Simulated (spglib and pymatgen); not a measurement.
This cell was written in a non-standard basis with a shifted origin.

```xyz
38
Lattice="6.0521 0.0000 0.0000 0.5480 -10.0901 9.4817 6.0521 -10.0901 0.0000" Properties=species:S:1:pos:R:3 pbc="T T T"
Al     4.7626    -6.3049     3.7292
Al     8.0626   -16.2780     8.4700
Al     5.0831   -11.2329     5.6312
Al     1.7831    -1.2599     0.8903
Li     3.7542    -8.7023     4.7124
Li     6.0915    -8.8355     4.6479
Li     7.0543   -13.8806     9.4533
Li     3.3394   -13.7474     9.3888
N      4.5125    -6.8649     5.4871
N      6.4233   -10.1230     0.9235
N      6.6077   -12.1360     6.2608
N      9.4745   -17.5049     8.4369
N      1.6223    -2.8157     1.9523
N      6.1744    -5.0779     3.6960
N      8.2234   -14.7221     7.4081
N      4.9233    -7.8608     2.6672
N      2.5811   -11.9100     8.6142
N      9.3598   -10.4469     1.5199
N      6.5380   -17.1810     7.8405
N      7.2646    -5.6279     0.7462
N      3.2380    -5.4018     3.0996
N      9.7234   -12.4599     5.6644
N      4.9224    -9.6770     6.6932
N      5.3331   -10.6729     3.8733
O      7.9489    -8.7689     4.6802
O      5.1968   -13.8140     9.4211
Sr     5.2444   -14.4749     6.5481
Sr     1.8492    -9.4298     7.5532
Sr     4.6742    -6.1425     0.5973
Sr     1.9221    -6.3503     5.3382
Sr     7.9236   -11.1875     4.0222
Sr     7.9965    -8.1080     1.8072
Sr     5.1715   -11.3954     8.7630
Sr     4.6013    -3.0630     2.8123
Ta     8.2846   -12.8302     6.9501
Ta     4.8611    -7.7851     7.1511
Ta     1.5611    -4.7076     2.4103
Ta     4.9846    -9.7527     2.2092
```

Question: Reduce this cell to its standard setting and name the space group.

Answer: Monoclinic, point group 2/m, Pearson symbol mP38; the primitive cell holds 38 atoms. Sites, in one of the equivalent choices of origin:

Space group P2₁/c (No. 14); a = 6.052 Å, b = 10.090 Å, c = 10.964 Å, α = γ = 90.00°, β = 120.14°

| atom | site | symmetry | x | y | z |
|---|---|---|---|---|---|
| Li | 4e | 1 | 0.1900 | 0.4934 | 0.4966 |
| Sr | 4e | 1 | 0.4327 | 0.2603 | 0.4306 |
| Sr | 4e | 1 | 0.2323 | 0.5655 | 0.1970 |
| Ta | 4e | 1 | 0.2268 | 0.9025 | 0.2606 |
| Al | 4e | 1 | 0.1177 | 0.2442 | 0.1003 |
| N | 4e | 1 | 0.8876 | 0.3658 | 0.1038 |
| N | 4e | 1 | 0.4300 | 0.3337 | 0.1667 |
| N | 4e | 1 | 0.0096 | 0.8113 | 0.0851 |
| N | 4e | 1 | 0.1930 | 0.0900 | 0.2123 |
| O | 2b | -1 | 0.5000 | 0.5000 | 0.5000 |

The structure is the DFT-relaxed one (GGA, GGA+U or r2SCAN) of Materials Project entry mp-1203018. Worked out with spglib and pymatgen to 0.01 Å.
